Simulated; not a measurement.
Pair distribution function (Cl-Mg) of composition Na14Mg11Cl36, cell Na14Mg11Cl36, held well above this temperature first, held near 2 GPa [in the run: some atoms moved, others hardly; mean temperature 923 K (target 900 K); density 2.03 g/cm³, volume -14 % from the start cell's; Γ point only, which a denser mesh shifts by 0.0 GPa in pressure and 0.00 eV/Å in forces], from MD at 923 K. Method: PBE (plane waves, PAW). Volume per atom 25.02 Å³, mean pressure 2.3 GPa. The atoms began on random sites, so units and networks may differ from a laboratory melt's.

(r (Å), g(r)): (1.50, 0.00); (1.58, 0.00); (1.66, 0.00); (1.74, 0.00); (1.82, 0.00); (1.90, 0.00); (1.98, 0.00); (2.06, 0.06); (2.14, 0.59); (2.22, 2.44); (2.30, 5.15); (2.38, 6.18); (2.46, 5.87); (2.54, 4.63); (2.62, 3.62); (2.70, 2.34); (2.78, 1.61); (2.86, 0.97); (2.94, 0.75); (3.02, 0.57); (3.10, 0.39); (3.18, 0.31); (3.26, 0.33); (3.34, 0.24); (3.42, 0.29); (3.50, 0.27); (3.58, 0.21); (3.66, 0.28); (3.74, 0.35); (3.82, 0.32); (3.90, 0.35); (3.98, 0.41); (4.06, 0.51); (4.14, 0.56); (4.22, 0.52); (4.30, 0.64); (4.38, 0.70); (4.46, 0.73); (4.54, 0.76); (4.62, 0.80); (4.70, 0.88); (4.78, 0.90); (4.86, 0.96); (4.94, 1.05); (5.02, 1.03); (5.10, 1.07); (5.18, 1.11); (5.26, 1.21); (5.34, 1.26); (5.42, 1.36); (5.50, 1.39); (5.58, 1.42); (5.66, 1.45)

Problem. From these data, give where the first shell ends and the number of neighbours in it.

Solution. first minimum near 3.5 Å (g down to about 0.21); 1.7 Mg round each Cl and 5.5 Cl round each Mg in the shell, from n = 4πρ∫r²g(r)dr.
